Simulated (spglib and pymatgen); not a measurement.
The cell below is in an arbitrary setting: basis, origin, orientation and order of atoms are not standard.

```
CELL_PARAMETERS angstrom
     13.19696    -0.89082     1.55654
     -5.94954    -0.80145     3.49336
     -2.16066    -2.98735    -4.36519
ATOMIC_POSITIONS crystal
  Na 0.13887 0.60189 0.71025
  Na 0.66494 0.65402 0.23632
  Na 0.66494 0.12795 0.23632
  Na 0.84029 0.65402 0.91167
  Na 0.31423 0.12795 0.38560
  Na 0.31423 0.60189 0.38560
  Tl 0.82292 0.12795 0.89429
  Tl 0.15625 0.12795 0.72763
```

**Question.** Determine the space group and list the independent atoms.

**Answer.** Hexagonal, point group 6/mmm, Pearson symbol hP8; the primitive cell holds 8 atoms. Sites, in one of the equivalent choices of origin:

Space group P6₃/mmc (No. 194); a = 6.9457 Å, b = 6.9457 Å, c = 5.7138 Å, α = 90.00°, β = 90.00°, γ = 120.00°

```
atom  site  symmetry       x       y       z
----  ----  --------  ------  ------  ------
Na      6h       mm2  0.1754  0.3507  0.2500
Tl      2d      -6m2  0.6667  0.3333  0.2500
```

The structure is the DFT-relaxed one (GGA, GGA+U or r2SCAN) of Materials Project entry mp-1186088. Worked out with spglib and pymatgen to 0.01 Å.
